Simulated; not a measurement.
SiC (zinc blende, 3C), [112] wires, ended by H, dimers on {100} faces where they fit: depth of the lowest empty level under vacuum against diameter

Computed with PBE (plane waves to 420 eV, PAW).

Model cells with vacuum, atoms relaxed in the symmetry of the start, period held at the bulk value; no spin polarisation, no spin-orbit coupling. d is the diameter of a cylinder or sphere that holds the atoms under the ending at bulk density. The facets, and so the share of each kind of surface atom, change from size to size. All 6 runs at hand. Cells whose bonds changed on relaxing and cells without a resolved gap or vacuum level, or with an edge level over 85 % on the outer atoms, are not counted.

```csv
cell,d (Å),depth of the lowest empty level under vacuum (eV),fit,residual
Si8C8H16,6.32,1.71,1.72,-0.01
Si10C10H18,7.06,1.98,1.89,0.09
Si11C11H14,7.41,1.87,1.95,-0.08
Si17C17H18,9.21,2.21,2.22,-0.01
Si33C37H34,13.21,2.57,2.56,0.01
```

Least squares on these 5 rows with a + b/d gives a = 3.326, b = -10.16; the standard error (residuals over rows less coefficients) is 0.074 eV. It is the least of the forms tried; the others: a + b/d^1.5, 0.080 eV; a + b/d^2, 0.089 eV. The chosen form's error is 22 % of the rows' own spread, so it follows them only loosely.

### Question
One run of the series is withheld: Si71C75H54, d (Å) 19.08. What does the fit predict for it, and what does the run give?

### Answer
The fit gives 2.79 eV; the run gives 3.05 eV. The fit is low by 0.26 eV, about 3 times its standard error. The row lies beyond the fitted range.
